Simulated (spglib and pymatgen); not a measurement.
**TbZnRh structure problem**

This cell was written in a non-standard basis with a shifted origin.

```xyz
12
Lattice="-3.3670 5.9671 -0.9603 2.6876 -6.9661 -2.8649 -3.5611 -9.5287 3.1211" Properties=species:S:1:pos:R:3 pbc="T T T"
Rh    -2.5652   -11.0306    -0.2446
Rh    -2.1707    -2.7082    -0.3848
Rh    -2.1034     1.1754    -1.4110
Rh    -2.4979    -7.1469    -1.2708
Tb    -3.5722    -5.1044     0.4900
Tb    -1.0964    -4.7507    -2.1456
Tb     1.4955    -7.2673    -1.9488
Tb    -2.7971    -8.5550     1.2535
Zn    -3.8717    -0.6586    -0.6179
Zn    -0.7969    -9.1965    -1.0377
Zn    -1.7083   -13.5141     0.2518
Zn     0.4068    -2.3082    -0.9471
```

Task: Determine the space group and list the independent atoms.

Result: Orthorhombic, point group mmm, Pearson symbol oP12; the primitive cell holds 12 atoms. Sites, in one of the equivalent choices of origin:

Space group Pnma (No. 62); a = 6.918 Å, b = 4.011 Å, c = 8.084 Å, α = β = γ = 90.00°

| atom | site | symmetry | x | y | z |
|---|---|---|---|---|---|
| Tb | 4c | .m. | 0.0386 | 0.2500 | 0.3156 |
| Zn | 4c | .m. | 0.1361 | 0.2500 | 0.9373 |
| Rh | 4c | .m. | 0.2437 | 0.7500 | 0.1236 |

Structure: Materials Project mp-13378, relaxed with DFT. By spglib and pymatgen, symprec 0.01 Å.
